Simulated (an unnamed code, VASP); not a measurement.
# Cross-check of InSb between VASP and the unnamed code

One calculation is typed for both programs; each brings its own data sets and cutoff. How far apart do they land? The cell is a member of a volume series, scaled by 0.985 from a relaxed one, so a pressure remains.

Calculated with the unnamed code; plane waves, with VASP 6.6.1 beside it; single point at r2SCAN, single point at r2SCAN with rVV10 and single point at RPBE.

**1. The structure**

It takes space group F-43m (No. 216, cubic). The conventional cell has a = 6.524 Å, b = 6.524 Å, c = 6.524 Å, α = 90.00°, β = 90.00°, γ = 90.00°. Nearest to Sb lie 4 In at 2.82 Å. In has 4 Sb at 2.82 Å nearest. Farther neighbours are not listed.

**2. The unnamed code: single point, r2SCAN**

The unnamed code runs on its default PAW (the set named soft_2) files.

With cell and atoms fixed, the geometry can't cause a difference; cores, projectors, grids and the points listed under the comparison can.

File input.yaml:

```yaml
crystal:
  lattice:
    - [0.0, 3.26202495, 3.26202495]
    - [3.26202495, 0.0, 3.26202495]
    - [3.26202495, 3.26202495, 0.0]
  atoms:
    - { symbol: Sb, position: [0.75, 0.75, 0.75] }
    - { symbol: In, position: [0.0, 0.0, 0.0] }
hamiltonian:
  xc: r2scan
  pseudopotentials: { kind: paw }
kpoints:
  mp_grid: { grid: [10, 10, 10] }
scf:
  occupations: { method: gaussian, width: 0.05 }
  n_extra_bands: 4
output:
  forces: true
  stress: true
  eigenvalues: true
```

Launch:

```sh
> dft run input.yaml --threads 2 --pin off --max-ram 4608MiB --backend cpu --events-out ev --progress --plain --runs-dir out
```

Numbers of over 12 decimals in the logs are rounded to 6 here.

Log:

```text
scf.n_extra_bands = 4 over 14 filled bands (N_el = 28.0): the run solves 18 bands
Engine: dft, aarch64-unknown-linux-gnu
Pseudopotentials: kind: paw
Pseudopotential: Sb, paw, valence charge 15, recommended cutoff 500 eV (meta_gga), Sb.paw
Pseudopotential: In, paw, valence charge 13, recommended cutoff 500 eV (meta_gga), In.paw
Functional definition: r2SCAN
  parameter k0 = 0.174
  parameter k1 = 0.065
  parameter a1 = 4.9479
  exchange = r2scan_x(k0 = k0, k1 = k1, a1 = a1)
  correlation = r2scan_c
Crystal: 2 atoms, lattice volume = 69.421 Å³
Basis set: ecut = 500 eV, 1807 PW (Γ), exchange–correlation on 144×144×144 points (64 copies of the dense FFT grid, shifted against one another)
Bands: 18, of which v1, the nominal top of the filled ones, is band 14 counted from 1 (13 counted from 0)
Symmetry: 24 space group operations
Space group: F-43m (ITA 216), of the structure as read, at distance tolerance 4.1e-5 Å
k-points: 47 of 1000 (time reversal used)
Non-local potential: Sb, projectors of the file, l = 0: 2, l = 1: 2, l = 2: 2, l = 3: 2
Non-local potential: In, projectors of the file, l = 0: 2, l = 1: 2, l = 2: 2, l = 3: 2
PAW form: soft (Blöchl's): semilocal exchange-correlation on the pseudo side does not see the compensation charge
PAW frozen core: Sb, regenerated for the run's functional (the file was generated under x = pbe(κ = 0.804, μ = 0.219515), c = pbe(β = 0.066725))
PAW frozen core: In, regenerated for the run's functional (the file was generated under x = pbe(κ = 0.804, μ = 0.219515), c = pbe(β = 0.066725))
PAW one-centre angular grid: Sb, 590 points (default); XC on 160 Gauss nodes
PAW one-centre angular grid: In, 590 points (default); XC on 289 of its mesh's 2783 points in the sphere
Initial density: superposition of atomic densities (neutral atoms: chi_scale 0, normalization atom), corrected by the library's trained network
Initial wavefunctions: pseudopotential atomic-orbital guess
Functional: x = r2scan, c = r2scan; τ floored in thin density (d = 2e-4 eV/Å³)
SCF iter   1: F=—  HF=-12111.432541 eV  |F-HF|=—  |Δ(HF+E_count)|=         —  Δρ=6.00e-3  dr2=1.52e-2  dr2_τ=6.52e-3  ethr=1.77e-3  ⟨swp⟩=6.1  Hψ=4758  notcnv=0
preconditioner: auto → Kerker (q_TF=auto, 2.345 Å⁻¹)  [metal: Δε(μ)=0.051 eV  Ē_g=14.716 eV  σ=0.050 eV  W_gap=0.49  n_scr=14 (ndim 8)  ℏωp=18.9 eV  f_vac=0.119  D(μ)=0.06/eV (n_scr^D=0)]
SCF iter   2: F=—  HF=-12111.439135 eV  |F-HF|=—  |Δ(HF+E_count)|=   6.59e-3  Δρ=2.76e-3  dr2=3.69e-3  dr2_τ=7.90e-5  ethr=5.44e-5  ⟨swp⟩=2.2  Hψ=1832  notcnv=0
preconditioner: auto → none  [insulator: Δε(μ)=0.092 eV  Ē_g=14.652 eV  σ=0.050 eV  W_gap=0.79  n_scr=14 (ndim 8)  ℏωp=18.9 eV  f_vac=0.117  D(μ)=0.03/eV (n_scr^D=0)  ε∞_Penn≈2.7]
SCF iter   3: F=—  HF=-12111.439083 eV  |F-HF|=—  |Δ(HF+E_count)|=   5.17e-5  Δρ=7.10e-4  dr2=2.08e-4  dr2_τ=2.31e-6  ethr=1.32e-5  ⟨swp⟩=2.9  Hψ=1418  notcnv=0
SCF iter   4: F=—  HF=-12111.439087 eV  |F-HF|=—  |Δ(HF+E_count)|=   3.46e-6  Δρ=1.36e-4  dr2=2.59e-5  dr2_τ=2.74e-7  ethr=7.44e-7  ⟨swp⟩=2.0  Hψ=1504  notcnv=0
SCF iter   5: F=—  HF=-12111.439086 eV  |F-HF|=—  |Δ(HF+E_count)|=   4.77e-7  Δρ=5.35e-5  dr2=1.16e-6  dr2_τ=4.59e-8  ethr=9.24e-8  ⟨swp⟩=2.4  Hψ=1479  notcnv=0
SCF iter   6: F=-12111.439088 eV  HF=-12111.439088 eV  |F-HF|=6.18e-9  |Δ(HF+E_count)|=   1.33e-6  Δρ=1.16e-5  dr2=4.73e-8  dr2_τ=2.08e-9  ethr=3.57e-10  ⟨swp⟩=5.1  Hψ=4633  notcnv=0
SCF 1 converged in 6 iterations: F = -12111.439088 eV  dr2 = 4.73e-8
  greatest PAW one-centre occupation: 0.993 electrons in one spin orbital (limit 2), on the Sb atom at site 0 (counted from 0), in its partial waves of l = 2
SCF converged after 6 iterations
Free energy (F): -12111.439088 eV
Harris-Foulkes:  -12111.439088 eV  (|F-HF|=6.18e-9)
Internal energy: -12111.439061 eV  (E = F + TS)
E sigma→0 (E₀):  -12111.439074 eV
Entropy (-TS):   -0.000027 eV (-0.013 meV/atom)
Fermi energy:    6.994849 eV
--- Per-component energies (eV) ---
  E_band       = -285.366973
  E_kinetic    = 449.310719
  E_local      = -3229.435778  (includes V_loc(G=0)·N_el)
  E_nonlocal   = 731.456679
  E_hartree    = 1390.035447
  E_xc         = -327.779437
  E_vxc        = -208.843980  (∫ρ·V_xc dr)
  E_paw        = -8787.798007  (= ΣΔE_a)
  E_vpaw       = -822.296161  (= ΣTr[D̂ρ^β])
  E_aug_tail   = 0.000007  (compensation charges beyond the density's cutoff)
  E_vtau       = 14.360622  (kinetic-family band-sum trace: ∫τ·v_τ [+ j·A + Jᵃ·Aᵃ] dr)
  E_ewald      = -2338.700274
  E_core_change = 1.471583  (= ΣΔE_core)
  E_smearing   = -0.000027  (= −TS)
  E_closure    = -0.000000  (closes the sum)
  Σ components = -12111.439088   (vs F -12111.439088, Δ=0.00e0)
--- Forces (eV/Å), atoms counted from 1 ---
  atom   1  Sb     0.00000000    -0.00000000    -0.00000000
  atom   2  In    -0.00000000     0.00000000     0.00000000
  max |Σ_I F_I| component: 7.40e-17 eV/Å
--- Stress (GPa, compression-positive) ---
        0.651642      -0.000000      -0.000000
       -0.000000       0.651642       0.000000
       -0.000000       0.000000       0.651642
  P = ⅓ Tr σ = 0.6516 GPa (6.516 kbar)
--- Band table (eV; the first three rows and the last of 47) ---
  k-point 0: bands = [... 10 lower, -4.0508, 6.9289, 6.9289, 6.9289, 7.0415, 10.1616, 10.1616, 10.1616]
  k-point 1: bands = [... 10 lower, -3.9574, 5.5270, 6.7907, 6.7907, 7.9857, 10.3579, 10.3579, 10.3872]
  k-point 2: bands = [... 10 lower, -3.6880, 4.0261, 6.4894, 6.4894, 8.1416, 10.7535, 10.7535, 11.3450]
  k-point 46: bands = [... 10 lower, -2.0061, 1.0701, 4.1058, 4.2357, 10.3006, 10.4696, 12.3446, 12.6846]
```

It took 13 s on 2 threads of Arm Neoverse N1, shared host; peak memory 0.57 GiB.

The run ends at a pressure of 0.65 GPa.

**3. VASP: single point, r2SCAN**

The same cell, functional, mesh and smearing now go to VASP, with its own data sets and cutoff.

Lines of VASP's logs that name or quote its potential files are left out.

The input asks for a relaxation, which ended at its first step since no free force or stress exceeded the threshold; so it serves as a single point.

File INCAR:

```
SYSTEM = InSb
PREC = Accurate
ENCUT = 450
EDIFF = 1E-06
NELM = 100
ISMEAR = 0
SIGMA = 0.05
LREAL = .FALSE.
ALGO = Normal
METAGGA = R2SCAN
LASPH = .TRUE.
NBANDS = 15
LORBIT = 11
LWAVE = .FALSE.
LCHARG = .FALSE.
KPAR = 8
IBRION = 2
NSW = 30
ISIF = 4
EDIFFG = -0.01
```

File POSCAR:

```
InSb
1.0
    0.0000000000      3.2620249542      3.2620249542
    3.2620249542      0.0000000000      3.2620249542
    3.2620249542      3.2620249542      0.0000000000
Sb In
1 1
Direct
    0.7500000000      0.7500000000      0.7500000000
    0.0000000000      0.0000000000      0.0000000000
```

File KPOINTS:

```
Automatic mesh
0
Gamma
10 10 10
0 0 0
```

Potentials, in the order of the species: Sb and In_d (PBE family, release 64).

Launch:

```sh
> mpirun -np 8 vasp_std
```

Log:

```text
[banner, memory and clock lines left out]
running    8 mpi-ranks, on    1 nodes
 distrk:  each k-point on    1 cores,    8 groups
 distr:  one band on    1 cores,    1 groups

 POSCAR found type information on POSCAR SbIn
 POSCAR found :  2 types and       2 ions
|                                                                             |
|           W    W    AA    RRRRR   N    N  II  N    N   GGGG   !!!           |
|           W    W   A  A   R    R  NN   N  II  NN   N  G    G  !!!           |
|           W    W  A    A  R    R  N N  N  II  N N  N  G       !!!           |
|           W WW W  AAAAAA  RRRRR   N  N N  II  N  N N  G  GGG   !            |
|           WW  WW  A    A  R   R   N   NN  II  N   NN  G    G                |
|           W    W  A    A  R    R  N    N  II  N    N   GGGG   !!!           |
|                                                                             |
|     For optimal performance we recommend to set                             |
|       NCORE = 2 up to number-of-cores-per-socket                            |
|     NCORE specifies how many cores store one orbital (NPAR=cpu/NCORE).      |
|     This setting can greatly improve the performance of VASP for DFT.       |
|     The default, NCORE=1 might be grossly inefficient on modern             |
|     multi-core architectures or massively parallel machines. Do your        |
|     Unfortunately you need to use the default for GW and RPA                |
|     calculations (for HF NCORE is supported but not extensively tested      |
|     yet).                                                                   |
|                                                                             |

|                                                                             |
|               ----> ADVICE to this user running VASP <----                  |
|                                                                             |
|     You enforced a specific xc type in the INCAR file but a different       |
|     [... a line on the potential file left out ...]
|     I HOPE YOU KNOW WHAT YOU ARE DOING!                                     |
|                                                                             |

 LDA part: xc-table for (None), standard interpolation
 POSCAR, INCAR and KPOINTS ok, starting setup
 FFT: planning ... GRIDC
 FFT: planning ... GRID_SOFT
 FFT: planning ... GRID
 WAVECAR not read
 entering main loop
       N       E                     dE             d eps       ncg     rms          rms(c)
DAV:   1     0.651715653445E+02    0.65172E+02   -0.74955E+03  1410   0.110E+03
DAV:   2    -0.448036789443E+02   -0.10998E+03   -0.10705E+03  1550   0.279E+02
DAV:   3    -0.516541478179E+02   -0.68505E+01   -0.68149E+01  1823   0.755E+01
DAV:   4    -0.518498498985E+02   -0.19570E+00   -0.19566E+00  1786   0.148E+01
DAV:   5    -0.518587523132E+02   -0.89024E-02   -0.89022E-02  2166   0.246E+00    0.527E+00
DAV:   6    -0.487660424749E+02    0.30927E+01   -0.12978E+00  1739   0.219E+01    0.274E+00
DAV:   7    -0.487578845742E+02    0.81579E-02   -0.70476E-02  1620   0.266E+00    0.165E+00
DAV:   8    -0.487650069176E+02   -0.71223E-02   -0.26833E-02  1761   0.134E+00    0.498E-01
DAV:   9    -0.487649309550E+02    0.75963E-04   -0.22302E-03  1999   0.615E-01    0.185E-01
DAV:  10    -0.487649182894E+02    0.12666E-04   -0.38276E-04  1700   0.188E-01    0.694E-02
DAV:  11    -0.487649224930E+02   -0.42036E-05   -0.40337E-05  1944   0.922E-02    0.529E-02
DAV:  12    -0.487649234049E+02   -0.91192E-06   -0.42929E-06  1725   0.150E-02
   1 F= -.48764923E+02 E0= -.48764910E+02  d E =-.487649E+02
 curvature:   0.00 expect dE= 0.000E+00 dE for cont linesearch  0.000E+00
 trial: gam= 0.00000 g(F)=  0.127E-43 g(S)=  0.461E-33 ort = 0.000E+00 (trialstep = 0.100E+01)
 search vector abs. value=  0.100E-09
 reached required accuracy - stopping structural energy minimisation
```

Parts of OUTCAR (step 3):

```text
ion  position               nearest neighbor table
   1  0.750  0.750  0.750-   2 2.82   2 2.82   2 2.82   2 2.82
   2  0.000  0.000  0.000-   1 2.82   1 2.82   1 2.82   1 2.82

  LATTYP: Found a face centered cubic cell.
 ALAT       =     6.5240499084

 Subroutine GETGRP returns: Found 24 space group operations
 (whereof 24 operations were pure point group operations)

The static configuration has the point symmetry T_d .

 Found     47 irreducible k-points:

   k-points           NKPTS =     47   k-points in BZ     NKDIM =     47   number of bands    NBANDS=     15

   dimension x,y,z NGX =    32 NGY =   32 NGZ =   32
   dimension x,y,z NGXF=    64 NGYF=   64 NGZF=   64

   ENCUT  =  450.0 eV  33.07 Ry    5.75 a.u.   7.98  7.98  7.98*2*pi/ulx,y,z

   NELECT =      18.0000    total number of electrons

 k-points in reciprocal lattice and weights: Automatic mesh
   0.00000000  0.00000000  0.00000000       0.001
   0.10000000  0.00000000  0.00000000       0.008
   0.20000000  0.00000000  0.00000000       0.008
   0.30000000  0.00000000  0.00000000       0.008
   0.40000000  0.00000000  0.00000000       0.008
   0.50000000  0.00000000  0.00000000       0.004
   0.10000000  0.10000000  0.00000000       0.006
   0.20000000  0.10000000  0.00000000       0.024
   0.30000000  0.10000000  0.00000000       0.024
[...]
-0.30000000  0.40000000  0.20000000       0.024
  -0.30000000  0.50000000  0.20000000       0.012

 average (electrostatic) potential at core
       1 -92.5216       2-102.0459

 E-fermi :   4.7683

 k-point     1 :       0.0000    0.0000    0.0000
  band No.  band energies     occupation
    ...
      5     -10.2530      2.00000
      6      -6.2833      2.00000
      7       4.7030      1.93521
      8       4.7030      1.93519
      9       4.7030      1.93519
     10       4.8142      0.19440
     11       7.9226      0.00000
     12       7.9226      0.00000
     13       7.9226      0.00000
     14      10.8700      0.00000
    ...

 k-point     2 :       0.1000    0.0000    0.0000
  band No.  band energies     occupation
    ...
      5     -10.2531      2.00000
      6      -6.1897      2.00000
      7       3.2978      2.00000
      8       4.5640      2.00000
      9       4.5640      2.00000
     10       5.7584      0.00000
     11       8.1191      0.00000
     12       8.1191      0.00000
     13       8.1498      0.00000
     14      11.3980      0.00000
    ...

 k-point     3 :       0.2000    0.0000    0.0000
  band No.  band energies     occupation
    ...
      5     -10.2532      2.00000
      6      -5.9199      2.00000
      7       1.7935      2.00000
      8       4.2613      2.00000
      9       4.2613      2.00000
     10       5.9107      0.00000
     11       8.5143      0.00000
     12       8.5143      0.00000
     13       9.1106      0.00000
     14      12.0997      0.00000
    ...

  Total        0.2702193      0.2702193      0.2702193      0.0000000      0.0000000     -0.0000000
  in kB        6.2364165      6.2364165      6.2364165      0.0000000      0.0000000     -0.0000000
  external PRESSURE =       6.2364165 kB  Pullay stress =       0.0000000 kB

  energy-cutoff  :      450.00
  volume of cell :       69.42
      direct lattice vectors                 reciprocal lattice vectors
     0.000000000  3.262024954  3.262024954    -0.153279024  0.153279024  0.153279024
     3.262024954  0.000000000  3.262024954     0.153279024 -0.153279024  0.153279024
     3.262024954  3.262024954  0.000000000     0.153279024  0.153279024 -0.153279024

 POSITION                                       TOTAL-FORCE (eV/Angst)
 -----------------------------------------------------------------------------------
      4.89304      4.89304      4.89304        -0.000000     -0.000000     -0.000000
      0.00000      0.00000      0.00000         0.000000      0.000000      0.000000
 -----------------------------------------------------------------------------------
    total drift:                               -0.000002     -0.000002     -0.000002

  FREE ENERGIE OF THE ION-ELECTRON SYSTEM (eV)
  ---------------------------------------------------
  free  energy   TOTEN  =       -48.7649234049 eV

  energy  without entropy=      -48.7648958682  energy(sigma->0) =      -48.76490964

 reached required accuracy - stopping structural energy minimisation

 total charge
# of ion       s       p       d       tot
------------------------------------------
    1        1.111   1.349   0.020   2.479
    2        0.858   0.734   9.864  11.456
--------------------------------------------------
tot          1.969   2.082   9.883  13.935

[... 3 further parts left out ...]
```

**4. Differences**

Known differences besides the PAW data sets themselves: VASP keeps PBE cores, the unnamed code makes them for the functional; the data sets hold 28 valence electrons in the unnamed code (default PAW (the set named soft_2) files) and 18 in VASP; the cutoff is 500 eV in the unnamed code and 450 eV in VASP. Total energies have different zeros and are not compared.

Both answers:

| quantity | unnamed code | VASP | difference |
| --- | --- | --- | --- |
| pressure (GPa) | 0.65 | 0.62 | +0.03 |
| gap on the k mesh (eV) | 0.113 | 0.111 | +0.001 |

The unnamed code's pressure holds a Pulay correction of 0.01 GPa; VASP's holds none.

**5. Further runs**

An all-electron run, which needs no data sets, serves as referee.

| run | difference in gap on the k mesh (eV) |
| --- | --- |
| as above | 0.0014 |
| unnamed code's all-electron LAPW method | 0.0077 |

The further unnamed-code run took 41 s on 2 threads of Arm Neoverse N1, shared host.

**6. VASP: single point, r2SCAN with rVV10**

A single point gives forces, pressure and levels at one fixed geometry, so differences don't come from the geometry; what else differs is listed under the comparison. The cell compared in this pair holds 68.55 Å³, against 69.42 Å³ for the pair before.

The input asks for a relaxation, which ended at its first step since no free force or stress exceeded the threshold; so it serves as a single point.

Edit INCAR of step 3 so:

```diff
@@ -10,2 +10,6 @@
 METAGGA = R2SCAN
+LUSE_VDW = .TRUE.
+IVDW_NL = 2
+BPARAM = 11.95
+CPARAM = 0.0093
 LASPH = .TRUE.
```

File POSCAR:

```
InSb
1.0
    0.0000000000      3.2482494736      3.2482494736
    3.2482494736      0.0000000000      3.2482494736
    3.2482494736      3.2482494736      0.0000000000
Sb In
1 1
Direct
    0.7500000000      0.7500000000      0.7500000000
    0.0000000000      0.0000000000      0.0000000000
```

KPOINTS is that of step 3.

Launch:

```sh
> mpirun -np 8 vasp_std
```

Log:

```text
[banner, memory and clock lines left out]
running    8 mpi-ranks, on    1 nodes
[...]
[... a notice as in an earlier step ...]

|                                                                             |
|               ----> ADVICE to this user running VASP <----                  |
|                                                                             |
|     You have switched on vdW-DFT.                                           |
|     This routine was written and supplied by Jiri Klimes. We recommend      |
|     that you carefully read and cite the following publications:            |
|       J. Klimes, D.R. Bowler, A. Michelides                                 |
|          J. Phys.: Cond Matt. 22 022201 (2010)                              |
|       J. Klimes, D.R. Bowler, A. Michelides                                 |
|          Phys. Rev. B. 83, 195131 (2011)                                    |
|     and references therein.                                                 |
[...]
Total rVV10 correction in eV:      0.5905118    23.4983137
Total rVV10 correction in eV:      0.5905118    23.4983137
Total rVV10 correction in eV:      0.5905118    23.4983137
DAV:  12    -0.481679696892E+02    0.46030E-06   -0.35936E-06  1704   0.148E-02
Total rVV10 correction in eV:      0.5904395    23.4983137
Total rVV10 correction in eV:      0.5904395    23.4983137
Total rVV10 correction in eV:      0.5904395    23.4983137
Total rVV10 correction in eV:      0.5904395    23.4983137
Total rVV10 correction in eV:      0.5904395    23.4983137
Total rVV10 correction in eV:      0.5904395    23.4983137
Total rVV10 correction in eV:      0.5904395    23.4983137
Total rVV10 correction in eV:      0.5904395    23.4983137
Total rVV10 correction in eV:      0.5904638    23.4983137
Total rVV10 correction in eV:      0.5904638    23.4983137
Total rVV10 correction in eV:      0.5904638    23.4983137
Total rVV10 correction in eV:      0.5904638    23.4983137
Total rVV10 correction in eV:      0.5904638    23.4983137
Total rVV10 correction in eV:      0.5904638    23.4983137
Total rVV10 correction in eV:      0.5904638    23.4983137
Total rVV10 correction in eV:      0.5904638    23.4983137
   1 F= -.48167970E+02 E0= -.48167968E+02  d E =-.481680E+02
[...]
reached required accuracy - stopping structural energy minimisation
```

Hardware: 8 MPI ranks of Intel Xeon 6975P-C (Granite Rapids), shared host.

OUTCAR, selected parts (step 6):

```text
  Total        0.2758349      0.2758349      0.2758349      0.0000000      0.0000000      0.0000000
  in kB        6.4473561      6.4473561      6.4473561      0.0000000      0.0000000      0.0000000
  external PRESSURE =       6.4473561 kB  Pullay stress =       0.0000000 kB

 POSITION                                       TOTAL-FORCE (eV/Angst)
 -----------------------------------------------------------------------------------
      4.87237      4.87237      4.87237        -0.000000      0.000000     -0.000000
      0.00000      0.00000      0.00000         0.000000     -0.000000      0.000000
 -----------------------------------------------------------------------------------
    total drift:                               -0.000002     -0.000002     -0.000001

  FREE ENERGIE OF THE ION-ELECTRON SYSTEM (eV)
  ---------------------------------------------------
  free  energy   TOTEN  =       -48.1679696892 eV

  energy  without entropy=      -48.1679656738  energy(sigma->0) =      -48.16796768

[... 2 parts as in an earlier step ...]

[... 2 further parts left out ...]
[key lines of the parts left out:]
E-fermi :   4.9200
```

[end of part 1 of 2]

[Lines on the potential files, build, host, timing and source positions are cut from VASP's logs without a mark.]

[Logs are printed without paths, hosts, clocks, repeated set-up lines and the standing remarks that a program may print on its own settings, such as how far it seeks lower states.]

[Hosts, paths, dates, database ids (printed as entryN), source tags and the programs' standing remarks are cut or masked in the printed files.]
